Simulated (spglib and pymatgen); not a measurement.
Space group R-3m, hexagonal axes (No. 166); a = b = 5.870 Å, c = 28.091 Å, α = β = 90.00°, γ = 120.00°

```csv
atom,site,symmetry,x,y,z
Ba,3a,-3m,0.0000,0.0000,0.0000
Sr,3b,-3m,0.0000,0.0000,0.5000
I,6c,3m,0.0000,0.0000,0.3772
I,6c,3m,0.0000,0.0000,0.1291
```

All Sr atoms are moved by 0.15 Å along [010], the rest is kept.

**Question.** What space group results, and how do the sites split?

**Answer.** Monoclinic, point group 2 (order 2, from 12), Pearson symbol mS12. Sites in one of the equivalent settings:

Space group C2 (No. 5); a = 10.1672 Å, b = 5.8700 Å, c = 9.9583 Å, α = γ = 90.00°, β = 109.90°

```tsv
atom	site	symmetry	x	y	z
Ba	2a	2	0.0000	0.0000	0.0000
Sr	2b	2	0.5000	0.9744	0.5000
I	4c	1	0.3772	0.0000	0.1316
I	4c	1	0.1291	0.0000	0.3873
```

Structure: Materials Project mp-754852, relaxed with DFT. Worked out with spglib and pymatgen to 0.01 Å.
